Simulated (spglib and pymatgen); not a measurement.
Space group P2₁/m (No. 11); a = 13.2358 Å, b = 4.2224 Å, c = 14.8701 Å, α = γ = 90.00°, β = 102.51°

```csv
atom,site,symmetry,x,y,z
Tb,2e,m,0.6622,0.2500,0.1449
Tb,2e,m,0.0482,0.7500,0.3648
Tb,2e,m,0.6694,0.2500,0.4219
Tb,2e,m,0.3932,0.2500,0.2287
Sb,2e,m,0.1527,0.2500,0.8221
Sb,2e,m,0.8616,0.2500,0.3241
Sb,2e,m,0.1435,0.2500,0.5201
Sb,2e,m,0.2818,0.7500,0.0594
Sb,2e,m,0.1403,0.2500,0.2232
Sb,2e,m,0.4234,0.2500,0.4471
Sb,2e,m,0.2891,0.7500,0.3514
Sb,2e,m,0.4198,0.2500,0.0251
Sb,2e,m,0.4247,0.2500,0.7349
Sb,2e,m,0.0295,0.7500,0.1064
```

Primitive lattice vectors (Å):
```
13.2358   0.0000   0.0000
 0.0000   4.2224   0.0000
-3.2209   0.0000  14.5171
```

### Question
Give the reciprocal lattice vectors (with 2π) and the volume of the Brillouin zone.

### Answer
rows in 1/Å:
```
0.4747  0.0000  0.1053
0.0000  1.4881  0.0000
0.0000  0.0000  0.4328
```

Zone volume 0.3057 Å⁻³.

### Question
Reduce the Γ-centred 2×5×2 Monkhorst–Pack mesh by symmetry and time reversal: how many points are left?

### Answer
12 of 20.

The structure is the DFT-relaxed one (GGA, GGA+U or r2SCAN) of Materials Project entry mp-641945. By spglib and pymatgen, symprec 0.01 Å.
